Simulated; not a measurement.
Job for the program: R-PBE/def2-TZVPP on C2H8BN (SMILES BN(C)C), a point of a torsion scan.

Input for the program:
```yaml
crystal:
  periodic: [false, false, false]
  atoms:
    - {symbol: B, position_ang: [-0.71007184, 1.27447453, 0.63235871]}
    - {symbol: N, position_ang: [-0.09255126, 0.28704060, -0.13717607]}
    - {symbol: C, position_ang: [0.97930329, 0.58324513, -1.06326828]}
    - {symbol: C, position_ang: [0.07079197, -1.05838380, 0.38417451]}
    - {symbol: H, position_ang: [-1.22628838, 2.18120943, 0.09663449]}
    - {symbol: H, position_ang: [-1.10171284, 0.97959213, 1.70236007]}
    - {symbol: H, position_ang: [1.94927854, 0.54078275, -0.55668516]}
    - {symbol: H, position_ang: [0.84397878, 1.58192710, -1.47436122]}
    - {symbol: H, position_ang: [0.99179310, -0.13852363, -1.88669884]}
    - {symbol: H, position_ang: [-0.69746001, -1.26603421, 1.12327101]}
    - {symbol: H, position_ang: [-0.02889529, -1.77642545, -0.43505987]}
    - {symbol: H, position_ang: [1.05503268, -1.20412329, 0.84472391]}
basis:
  gaussian:
    orbitals: def2-TZVPP
hamiltonian:
  xc: {name: PBE}
scf: {lower_state_search: off}
```

Question: Predict the final total energy.

Answer: -160.4548 hartree.
